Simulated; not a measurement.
This singlet lies 0.70 eV below the relaxed triplet at the level frozen-core CCSD(T)/cc-pVDZ // B3LYP-D3(BJ)/def2-TZVP.

Species: CH6GeSi, SMILES `[CH3][Ge][SiH3]` (lower singlet) (charge 0, multiplicity 1).

Question: Give a relaxed geometry from B3LYP-D3(BJ)/def2-TZVP.

Answer: the end point of this relaxation (outside a Z-matrix the atoms follow the SMILES, hydrogens last).
Bond lengths (Å): C1–Ge2 2.015, C1–H4 1.089, C1–H5 1.096, C1–H6 1.093, Ge2–Si3 2.479, Si3–H7 1.489, Si3–H8 1.486, Si3–H9 1.493. Bond angles (°): Ge2–C1–H4 111.6, Ge2–C1–H5 107.1, Ge2–C1–H6 112.9, H4–C1–H5 108.7, H4–C1–H6 109.7, H5–C1–H6 106.7, C1–Ge2–Si3 92.9, Ge2–Si3–H7 113.8, Ge2–Si3–H8 114.9, Ge2–Si3–H9 105.4, H7–Si3–H8 108.0, H7–Si3–H9 107.1, H8–Si3–H9 107.1.
